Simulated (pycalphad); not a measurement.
Source of the numbers: pycalphad with the COST 507 light-alloy database (1999); pressure 1 atm. The database dates from 1999; later assessments differ in places, in temperatures and in the compounds included. Phase fractions are per mole of atoms.

Give the equilibrium state of Ti-48.53Fe (wt.%) at 800 K.


```
T = 800.00 K, P = 101325 Pa, N = 1 mol of atoms
G = -50740 J/mol, H = -2960 J/mol, S = 59.72 J/(mol K)  (SER reference)
chemical potentials (J/mol): Ti -32391, Fe -73440
phase             fraction      x(Ti)      x(Fe)
FETI                0.8939     0.5000     0.5000
HCP_A3              0.1061     0.9996   0.000368
```

Give the equilibrium state of Ti-48.53Fe (wt.%) at 1475 K.


```
T = 1475.00 K, P = 101325 Pa, N = 1 mol of atoms
G = -99076 J/mol, H = 24636 J/mol, S = 83.87 J/(mol K)  (SER reference)
chemical potentials (J/mol): Ti -88317, Fe -112386
phase             fraction      x(Ti)      x(Fe)
FETI                0.6390     0.5000     0.5000
LIQUID              0.3610     0.6468     0.3532
```

Database names, with the compositions (at.%) that they take in these runs: FETI: Ti 50 Fe 50. HCP_A3 is hcp.
